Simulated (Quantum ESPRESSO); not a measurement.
CsRb$_{2}$GaF$_{6}$, space group Fm-3m (No. 225):

```
CsGaRb2F6
1.0
    0.00000     4.72624     4.72624
    4.72624     0.00000     4.72624
    4.72624     4.72624     0.00000
Cs Rb Ga F
1 2 1 6
Cartesian
  4.72624   4.72624   4.72624
  7.08937   7.08937   7.08937
  2.36312   2.36312   2.36312
  0.00000   0.00000   0.00000
  1.93105   4.72624   4.72624
  7.52144   4.72624   4.72624
  4.72624   1.93105   4.72624
  4.72624   7.52144   4.72624
  4.72624   4.72624   1.93105
  4.72624   4.72624   7.52144
```
The geometry is a computed Materials Project entry, not a measured one. It is CsRb2GaF6 in Fm-3m; whether this form has been observed was not checked. Stability against distortions was not tested.

```csv
site,Wyckoff letter,site symmetry
Cs,b,m-3m
Rb,c,-43m
Ga,a,m-3m
F,e,4mm
```

Cores are frozen. Against all-electron runs on small test molecules, this scheme's |Vzz| missed by −6 to +4 % (−29 % in KF) on F.

Task: Where does symmetry force the field gradient to vanish or to be axial, and what does a PBE PAW density (pw.x of a modified build of Quantum ESPRESSO, JTH datasets) with the all-electron reconstruction of Petrilli and co-workers give?

Result: 
```json
[
 {"site": "Cs", "by symmetry": "vanishes (cubic site)", "Vzz (a.u.)": "0", "η_Q": "–"},
 {"site": "Rb", "by symmetry": "vanishes (cubic site)", "Vzz (a.u.)": "0", "η_Q": "–"},
 {"site": "Ga", "by symmetry": "vanishes (cubic site)", "Vzz (a.u.)": "0", "η_Q": "–"},
 {"site": "F", "by symmetry": "axial, η = 0 (an axis of order 3 or more)", "Vzz (a.u.)": "0.826", "η_Q": "0.00"}
]
```
